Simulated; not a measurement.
# Core levels in a random alloy: Al20Rh7 (Rh on 26 % of the Al sites, one arrangement), part 2 of 3

What do XPS lines of Al20Rh7 (Rh on 26 % of the Al sites, one arrangement) look like, site by site?

DFT, PBE, plane-wave PAW, default files, scalar-relativistic.

So far: The structure; Relaxation.

### 3. Valence states

First the ground state, then the DOS by atom and shell, which the cross sections turn into spectra.

Contents of input.yaml:

```yaml
crystal:
  lattice:
    - [0.0, 5.9843316114, 5.9843316114]
    - [5.9843316114, 0.0, 5.9843316114]
    - [5.9843316114, 5.9843316114, 0.0]
  atoms:
    - { symbol: Al, position: [0.0067601612, -0.0123795562, 0.0089925104] }
    - { symbol: Al, position: [0.0839653701, -0.0339483972, 0.319589625] }
    - { symbol: Al, position: [-0.0032235794, 0.0017155189, 0.6732805983] }
    - { symbol: Al, position: [0.0146694364, 0.3158516428, -0.0018778301] }
    - { symbol: Rh, position: [-0.0261059592, 0.3006059402, 0.3551490502] }
    - { symbol: Al, position: [-0.0070077844, 0.3534092069, 0.6406108213] }
    - { symbol: Al, position: [-0.007055393, 0.6294424518, 0.0770148157] }
    - { symbol: Rh, position: [-0.0178274788, 0.6976503979, 0.3535244241] }
    - { symbol: Al, position: [0.0012841802, 0.6607523974, 0.668795334] }
    - { symbol: Rh, position: [0.3377563758, -0.0092079143, -0.0171883107] }
    - { symbol: Rh, position: [0.3510353405, 0.0299707049, 0.3419839235] }
    - { symbol: Al, position: [0.3248818835, 0.0296900045, 0.6649819791] }
    - { symbol: Al, position: [0.3282829303, 0.309289788, 0.0069457292] }
    - { symbol: Al, position: [0.3040379012, 0.3584920808, 0.3282623033] }
    - { symbol: Rh, position: [0.3133167832, 0.3562302262, 0.682194242] }
    - { symbol: Al, position: [0.3395157196, 0.6715219666, -0.0116091847] }
    - { symbol: Rh, position: [0.3679701459, 0.631457655, 0.2962077849] }
    - { symbol: Al, position: [0.3396420626, 0.6872608547, 0.5951444636] }
    - { symbol: Al, position: [0.6431998453, -0.017689028, 0.0328820093] }
    - { symbol: Al, position: [0.6738755056, -0.0032455871, 0.3358895014] }
    - { symbol: Al, position: [0.6416096383, 0.0164554045, 0.681612254] }
    - { symbol: Al, position: [0.6790285569, 0.328880839, -0.0153493805] }
    - { symbol: Al, position: [0.6595062898, 0.3368809221, 0.3393921592] }
    - { symbol: Al, position: [0.6535535469, 0.349980372, 0.6539136693] }
    - { symbol: Al, position: [0.6643016017, 0.6684946751, 0.0072109972] }
    - { symbol: Rh, position: [0.6672391185, 0.6675126246, 0.3361764089] }
    - { symbol: Al, position: [0.6657878015, 0.6749248088, 0.6462701022] }
kpoints:
  mp_grid: { grid: [4, 4, 4] }
scf:
  occupations: { method: fermi_dirac, width: 0.08 }
  n_extra_bands: 27
hamiltonian:
  xc: pbe
  pseudopotentials: { kind: paw }
output:
  forces: true
  stress: true
  dos:
    projected:
      site_lists:
        Al: [0, 1, 2, 3, 5, 6, 8, 11, 12, 13, 15, 17, 18, 19, 20, 21, 22, 23, 24, 26]
        Rh: [4, 7, 9, 10, 14, 16, 25]
    de: 0.05
    e_range: [-30, 12]
    method: { smearing: { sigma: 0.1, scheme: gaussian } }
```

Run with:

```bash
dft run input.yaml --threads 4 --pin off --max-ram 14336MiB --backend cpu --events-out ev --progress --plain --runs-dir out
```

Numbers of over 12 decimals in the logs are rounded to 6 here.

The program printed:

```text
[...]
Crystal: 27 atoms, lattice volume = 428.624 Å³
Basis set: ecut = 420 eV, 8363 PW (Γ), exchange–correlation on 120×120×120 points (8 copies of the dense FFT grid, shifted against one another)
Bands: 117, of which v1, the nominal top of the filled ones, is band 90 counted from 1 (89 counted from 0)
Symmetry: 1 space group operations
[...]
k-points: 36 of 64 (time reversal used)
[...]
SCF iter   1: F=—  HF=-55582.880820 eV  |F-HF|=—  |Δ(HF+E_count)|=         —  Δρ=4.41e-3  dr2=8.33e-2  ethr=1.77e-3  ⟨swp⟩=6.2  Hψ=16792  notcnv=0  defer=117
[...]
SCF iter   7: F=-55582.876475 eV  HF=-55582.876475 eV  |F-HF|=1.52e-8  |Δ(HF+E_count)|=   2.16e-8  Δρ=2.61e-6  dr2=2.66e-8  ethr=5.59e-11  ⟨swp⟩=10.1  Hψ=15756  notcnv=0
SCF 1 converged in 7 iterations: F = -55582.876475 eV  dr2 = 2.66e-8
[...]
SCF converged after 7 iterations
Free energy (F): -55582.876475 eV
[...]
Internal energy: -55582.686460 eV  (E = F + TS)
E sigma→0 (E₀):  -55582.781467 eV
Entropy (-TS):   -0.190015 eV (-7.038 meV/atom)
Fermi energy:    10.904353 eV
[...]
--- Forces (eV/Å), atoms counted from 1 ---
  atom   1  Al    -0.01331769    -0.00396802     0.01165613
  atom   2  Al    -0.01028815     0.01118858     0.00647946
  atom   3  Al    -0.00604735    -0.00992266    -0.00363968
  atom   4  Al    -0.00239484    -0.00975170    -0.00404322
  atom   5  Rh    -0.01877375     0.00579110     0.00751751
  atom   6  Al    -0.00266991     0.00636662     0.00496260
  atom   7  Al     0.02876535    -0.00861320    -0.01595039
  atom   8  Rh    -0.01000587    -0.01919061     0.00441186
  atom   9  Al     0.01270308     0.00779167     0.00160454
  atom  10  Rh     0.02478907    -0.00561556    -0.02540060
  atom  11  Rh    -0.00504302    -0.00340772    -0.02738594
  atom  12  Al     0.00341814    -0.00754158     0.01662083
  atom  13  Al     0.00548713    -0.00331762     0.00435883
  atom  14  Al    -0.00750888     0.00593671     0.00120809
  atom  15  Rh     0.00944772     0.01800445     0.00887394
  atom  16  Al    -0.00686845     0.01011316    -0.01018729
  atom  17  Rh     0.01366873    -0.00965058    -0.01155808
  atom  18  Al    -0.01057900     0.00432736     0.00164436
  atom  19  Al     0.00234130     0.00799410    -0.00108011
  atom  20  Al     0.00489662    -0.01660072     0.00865173
  atom  21  Al     0.00863981     0.00817211     0.00268108
  atom  22  Al    -0.00883050    -0.00791009    -0.00818803
  atom  23  Al     0.01207670     0.00446746    -0.00745940
  atom  24  Al    -0.00075464     0.00537874    -0.00121745
  atom  25  Al    -0.01949110     0.01389147     0.02926987
  atom  26  Rh    -0.01988729    -0.00635197     0.01257889
  atom  27  Al     0.01629187     0.00240002    -0.00643067
  max |Σ_I F_I| component: 6.51e-5 eV/Å
--- Stress (GPa, compression-positive) ---
       -4.550963      -2.103955       0.175204
       -2.103955      -3.892606      -0.127433
        0.175204      -0.127433      -3.705636
  P = ⅓ Tr σ = -4.0497 GPa (-40.497 kbar)
--- Band table (eV; the first three rows and the last of 36) ---
  k-point 0: bands = [... 86 lower, 10.5538, 10.6726, 10.7711, 11.0127, 11.2094, 11.3918, 11.6225, 11.9584, ... 23 higher]
  k-point 1: bands = [... 86 lower, 10.4239, 10.5161, 10.7679, 10.8717, 11.1467, 11.4698, 11.5669, 11.7847, ... 23 higher]
  k-point 2: bands = [... 86 lower, 10.2209, 10.4417, 10.4992, 10.6639, 10.9732, 11.1861, 11.4526, 11.7683, ... 23 higher]
  k-point 35: bands = [... 86 lower, 10.4412, 10.4568, 10.5852, 10.7601, 10.9578, 11.0475, 11.2330, 11.3830, ... 23 higher]
```

Run time: 77 s. Hardware: 4 threads of Arm Neoverse V1, shared host; peak memory 2.1 GiB.

Numbers from this step:

- pressure: -4.050 GPa
- zero of energy: Fermi level
- share of occupied states in no projected shell: 0.01 of the occupied states in the window
- DOS at the Fermi level: 8.971 states/eV/cell

The DOS has structure finer than the step of the table below, so its rows give means over 1 eV, whole bins alone (the curve runs from -12.1 to 3.58 eV). Peaks (eV: height): total -5.6: 11.6, -3.3: 27.3, -1.6: 25.8, 1.1: 12.4; Rh 4d -3.3: 18.1, -1.6: 19.1; Al 3p -3.3: 7.26, -0.8: 6.25, 1.1: 6.20, 2.7: 5.99; Al 3s -7.2: 3.57, -6.7: 2.96, -5.9: 2.98, -5.6: 3.37; Rh 5s -9.7: 0.583, -9.1: 0.489, -8.7: 0.635, -8.1: 0.613.

* holds the states left over by the projection beside any projected weight of its own. The DOS by E, zero at the Fermi level; means over each step; values in states/eV/cell:

```csv
E (eV),total,Rh 4d,Al 3p,Al 3s,Rh 5s,Rh 5p*
-11,0.00510,0,1.3e-4,0.00350,0.00146,4.3e-6
-10,1.81,0.00741,0.521,0.988,0.288,0.00531
-9,3.46,0.0419,1.62,1.43,0.356,0.0188
-8,4.87,0.146,2.56,1.79,0.338,0.0402
-7,6.72,0.547,3.52,2.27,0.306,0.0655
-6,8.46,1.73,3.84,2.51,0.302,0.0788
-5,10.7,3.81,4.08,2.37,0.353,0.0973
-4,17.3,9.49,5.71,1.48,0.416,0.163
-3,25.2,17.1,6.35,1.21,0.283,0.312
-2,22.2,15.6,4.89,1.25,0.225,0.303
-1,17.0,9.19,5.66,1.52,0.285,0.341
0,9.70,3.08,4.46,1.56,0.236,0.365
1,11.2,2.63,5.49,2.23,0.312,0.589
2,10.4,1.73,4.90,2.62,0.394,0.783
3,12.0,1.22,6.03,2.85,0.600,1.31
```

This run's widths, added to any smearing of the DOS itself: Gaussian 0.6 eV, Lorentzian 0.1 eV plus 0.03 an eV of depth. Intensity against binding energy, zero at the Fermi level; values in % of the maximum within 13 eV:

```csv
binding energy (eV),21.2 eV,60 eV,600 eV,1486.7 eV,8047.8 eV
-1.0,1.08,1.11,1.10,1.11,1.29
-0.5,2.50,2.60,2.57,2.59,3.26
0.0,13.2,14.0,13.7,13.8,18.8
0.5,29.9,31.5,30.8,31.0,39.9
1.0,56.3,57.3,56.9,57.1,63.7
1.5,93.6,93.3,93.6,93.8,94.9
2.0,91.8,91.3,91.7,91.8,91.9
2.5,93.5,93.4,93.5,93.5,93.4
3.0,99.9,99.9,99.9,99.9,99.8
3.5,88.4,88.9,88.7,88.8,91.2
4.0,58.4,59.4,59.1,59.4,67.3
4.5,37.1,38.4,38.2,38.7,51.3
5.0,26.4,27.7,27.7,28.4,43.1
5.5,20.3,21.8,21.8,22.6,40.0
6.0,13.9,15.5,15.3,16.1,32.6
6.5,8.92,10.5,10.3,11.0,26.6
7.0,6.71,8.34,8.15,8.90,25.1
7.5,4.59,5.95,5.84,6.52,21.0
8.0,3.69,5.03,4.96,5.68,21.0
8.5,2.70,3.72,3.73,4.37,17.5
9.0,2.20,3.02,3.13,3.76,16.2
9.5,1.73,2.29,2.48,3.06,13.7
10.0,1.29,1.62,1.86,2.35,11.0
10.5,0.656,0.783,0.896,1.12,4.94
11.0,0.336,0.388,0.415,0.481,1.66
11.5,-,0.273,0.282,0.312,0.879
12.0,-,0.218,0.223,0.242,0.606
```

Maxima picked by a test of local sharpness, so broad peaks and shoulders can be missing; peaks within 0.45 eV of a curve's cut are left out. Valence peaks, by row:

```csv
photon energy (eV),binding energy (eV),height (% of the maximum within 13 eV),main shell,its share (%)
21.2,3,100,Rh 4d,97.93
21.2,1.65,96.89,Rh 4d,97.87
60,3.05,100,Rh 4d,94.89
60,1.65,96.34,Rh 4d,95.4
600,3.05,100,Rh 4d,96.42
600,1.65,96.76,Rh 4d,96.53
1487,3.05,100,Rh 4d,96.44
1487,1.65,96.95,Rh 4d,96.36
8048,7.9,21.26,Al 3s,65.4
8048,3.05,100,Rh 4d,85.15
8048,1.65,97.29,Rh 4d,84.78
```

The intensity has structure finer than the step of the table below, so its rows give means over 1 eV, whole bins alone (the curve runs from -12.1 to 1.38 eV). Peaks (eV: height): Al K-beta -3.4: 99.9; Al K-beta, E along x -3.4: 102, -0.8: 90.8; Al K-beta, E along y -3.3: 95.9; Al K-beta, E along z -3.3: 102; Al L2,3 -7.9: 73.7, -7.1: 82.4, -5.5: 99.5, -0.4: 57.7.

Shapes are the site's partial DOS without matrix elements, which overweights lines from ligand s bands. Table of intensity by emission energy less the core level's binding energy, zero at the Fermi level; means over each step; values in % of the unpolarised maximum:

```csv
emission energy less the core level's binding energy (eV),Al K-beta,"Al K-beta, E along x","Al K-beta, E along y","Al K-beta, E along z","Al L2,3",Rh L-beta2
-11,3.31,3.26,3.36,3.32,3.56,3.41
-10,11.1,10.9,11.3,11.1,30.5,4.61
-9,25.4,24.9,26.0,25.5,46.8,6.62
-8,40.4,39.4,41.4,40.3,61.3,10.2
-7,52.7,51.2,54.4,52.4,75.0,16.7
-6,60.6,58.9,62.5,60.3,83.8,28.3
-5,67.3,66.6,67.8,67.6,79.7,47.2
-4,87.5,90.3,83.6,88.7,52.5,74.7
-3,94.9,94.9,93.6,96.3,42.2,96.7
-2,80.3,80.6,79.8,80.6,43.2,95.2
-1,83.2,86.9,77.9,84.6,52.6,70.2
0,42.5,43.9,39.1,42.6,27.8,38.1
```

The spectra weight each projected shell by its atomic cross section (Dirac–Hartree–Slater) and angular factor, for linear light with the analyser at 0° from the polarisation. Broadening, on top of any smearing of the DOS itself: a Gaussian of 0.6 eV and a Lorentzian of 0.1 eV plus 0.03 times the binding energy (full widths), Fermi edge at 20 K. Curves are cut 10 eV under the photon energy, above any shell that the free atom's threshold puts out of reach, or at the lower edge of the window: 11.2 eV at 21.2 eV, 12.2 eV at 60 eV, 12.2 eV at 600 eV, 12.2 eV at 1486.7 eV and 12.2 eV at 8047.8 eV. A star in tables and legends marks shells that hold the states left over by the projection (1.0 % of the filled ones), a stand-in for orbitals that the files don't project on. Dipole terms alone, which is rough above 3 keV; no background, satellites or final-state effects.

How the area divides among the shells (%):

```csv
shell,21.2 eV,60 eV,600 eV,1486.7 eV,8047.8 eV
Al 3s,4.5,4.5,6.1,8.0,25.8
Al 3p,1.2,6.4,2.8,1.4,0.6
Rh 5s,0.1,0.2,0.6,1.1,10.5
Rh 4d,94.0,88.9,90.5,89.4,62.5
```

Cross sections used, in Mb an electron:

```csv
shell,21.2 eV,60 eV,600 eV,1486.7 eV,8047.8 eV
Al 3s,0.15,0.11,0.0025,3.5e-4,4.3e-6
Al 3p,0.070,0.084,6.3e-4,4.0e-5,1.0e-7
Rh 5s,0.015,0.022,0.0012,2.5e-4,9.4e-6
Rh 4d,3.0,0.83,0.014,0.0015,5.4e-6
```

The largest force component on a free atom is 0.029 eV/Å, so the atoms are at rest for these settings too. At the Fermi level the DOS is 8.97 states/eV a cell, and on the broadened curves Al 3p holds 45 % of the total there.

[end of part 2 of 3]

[Logs are printed without paths, hosts, clocks, repeated set-up lines and the standing remarks that a program may print on its own settings, such as how far it seeks lower states.]

[Hosts, paths, dates, database ids (printed as entryN), source tags and the programs' standing remarks are cut or masked in the printed files.]

[Maps of the electrostatic potential energy from the program leave out the sawtooth potential of an applied field or a dipole correction, so their vacuum need not be flat; work functions include it.]
